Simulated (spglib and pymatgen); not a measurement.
**TmMgIn: one structure**

A powder of TmMgIn is hexagonal.

Simulated powder pattern, Cu Kα, λ = 1.54184 Å (kinematic, ideal powder, no thermal factors, no anomalous dispersion; the 18 strongest lines at most, above 1 %, up to 2θ = 90°):

| 2θ (°) | I/Imax (%) |
|---|---|
| 13.79 | 12 |
| 19.19 | 14 |
| 24.00 | 16 |
| 27.79 | 27 |
| 30.91 | 51 |
| 33.99 | 100 |
| 37.04 | 16 |
| 38.95 | 23 |
| 42.04 | 13 |
| 42.22 | 11 |
| 48.51 | 12 |
| 49.15 | 13 |
| 51.30 | 14 |
| 55.27 | 19 |
| 64.42 | 11 |
| 66.24 | 13 |
| 66.63 | 11 |
| 67.38 | 14 |

**Question.** Index the lines and give the lattice centring and cell parameters.

**Answer.** Centring P, a = b = 7.4145 Å, c = 4.6252 Å, α = β = 90.00°, γ = 120.00°. Lines: 13.79° (1 0 -1 0), 19.19° (0001), 24.00° (1 1 -2 0), 27.79° (2 0 -2 0), 30.91° (1 1 -2 1), 33.99° (2 0 -2 1), 37.04° (2 1 -3 0), 38.95° (0002), 42.04° (2 1 -3 1), 42.22° (3 0 -3 0), 48.51° (2 0 -2 2), 49.15° (2 2 -4 0), 51.30° (3 1 -4 0), 55.27° (3 1 -4 1), 64.42° (2 2 -4 2), 66.24° (3 1 -4 2), 66.63° (3 2 -5 1), 67.38° (2 0 -2 3). The structure behind the pattern has space group P-62m (No. 189); the lines alone need not fix it.

Coordinates from mp-20979 of the Materials Project (computed, not measured). Analysis: spglib and pymatgen, 0.01 Å.
